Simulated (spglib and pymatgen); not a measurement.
# Nd₂Ga₅Cu₃ in P-4m2

```cif
data_Cu3Ga5Nd2
_chemical_formula_sum 'Nd2 Ga5 Cu3'
_space_group_name_H-M_alt 'P-4m2'
_space_group_IT_number 115
_space_group_name_Hall 'P -4 -2'
_cell_length_a 4.18542
_cell_length_b 4.18542
_cell_length_c 10.28059
_cell_angle_alpha 90.000
_cell_angle_beta 90.000
_cell_angle_gamma 90.000
loop_
_atom_site_label
_atom_site_type_symbol
_atom_site_symmetry_multiplicity
_atom_site_Wyckoff_symbol
_atom_site_fract_x
_atom_site_fract_y
_atom_site_fract_z
_atom_site_occupancy
Nd1 Nd 2 g 0.00000 0.50000 0.25672 1
Ga1 Ga 2 g 0.50000 0.00000 0.13684 1
Ga2 Ga 2 g 0.50000 0.00000 0.37976 1
Ga3 Ga 1 b 0.50000 0.50000 0.00000 1
Cu1 Cu 1 d 0.00000 0.00000 0.50000 1
Cu2 Cu 1 a 0.00000 0.00000 0.00000 1
Cu3 Cu 1 c 0.50000 0.50000 0.50000 1
```

Q: Decompose the zone-centre vibrations into irreducible representations and say which are IR or Raman active.

A: Point group -42m, 10 atoms in the primitive cell, 30 modes. Γ = 3A1 + 7B2 + 10E. Acoustic: B2 + E. IR active: 6B2 + 9E. Raman active: 3A1 + 6B2 + 9E. Silent: none. (Labels as in phonopy's character tables, standard setting.)

Q: State what symmetry allows for the dielectric, piezoelectric and elastic tensors.

A: 
- Point group = -42m
- Centre of inversion = no
- Chiral (Sohncke) group = no
- Spontaneous polarisation = forbidden
- Dielectric tensor = 2 independent; non-zero ε11, ε22, ε33
- Piezoelectric tensor = 2 independent; non-zero d15, d24, d31, d32
- Elastic tensor = 6 independent; non-zero C11, C12, C13, C22, C23, C33, C44, C55, C66

(Cartesian frame: a along x, b in the xy plane; Voigt indices.)

Structure: Materials Project mp-1220403, relaxed with DFT. By spglib and pymatgen, symprec 0.01 Å.
